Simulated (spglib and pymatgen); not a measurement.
## KRb₂VF₆: a form to analyse

```yaml
crystal:
  lattice:
    - [0.00000, 4.42676, 4.42676]
    - [4.42676, 0.00000, 4.42676]
    - [4.42676, 4.42676, 0.00000]
  atoms:
    - { symbol: K, position: [0.50000, 0.50000, 0.50000] }
    - { symbol: Rb, position: [0.75000, 0.75000, 0.75000] }
    - { symbol: Rb, position: [0.25000, 0.25000, 0.25000] }
    - { symbol: V, position: [0.00000, 0.00000, 0.00000] }
    - { symbol: F, position: [0.78076, 0.21924, 0.78076] }
    - { symbol: F, position: [0.21924, 0.78076, 0.21924] }
    - { symbol: F, position: [0.78076, 0.21924, 0.21924] }
    - { symbol: F, position: [0.21924, 0.78076, 0.78076] }
    - { symbol: F, position: [0.78076, 0.78076, 0.21924] }
    - { symbol: F, position: [0.21924, 0.21924, 0.78076] }
```

Task: Give the reciprocal lattice vectors (with 2π) and the volume of the Brillouin zone.

Result: rows in 1/Å:
```
-0.7097   0.7097   0.7097
 0.7097  -0.7097   0.7097
 0.7097   0.7097  -0.7097
```

Zone volume 1.430 Å⁻³.

Task: Reduce the Γ-centred 10×10×10 Monkhorst–Pack mesh by symmetry and time reversal: how many points are left?

Result: 47 of 1000.

Task: Which high-symmetry points and path would a band plot use?

Result: Several could match; the one computed here: the path of Hinuma et al. (seekpath, lattice type cF2): Γ–X, X–U, K–Γ, Γ–L, L–W, W–X.

| point | k1 | k2 | k3 |
|---|---|---|---|
| Γ | 0.0000 | 0.0000 | 0.0000 |
| X | 0.5000 | 0.0000 | 0.5000 |
| U | 0.6250 | 0.2500 | 0.6250 |
| K | 0.3750 | 0.3750 | 0.7500 |
| L | 0.5000 | 0.5000 | 0.5000 |
| W | 0.5000 | 0.2500 | 0.7500 |

Coordinates from mp-557411 of the Materials Project (computed, not measured). Analysis: spglib and pymatgen, 0.01 Å.
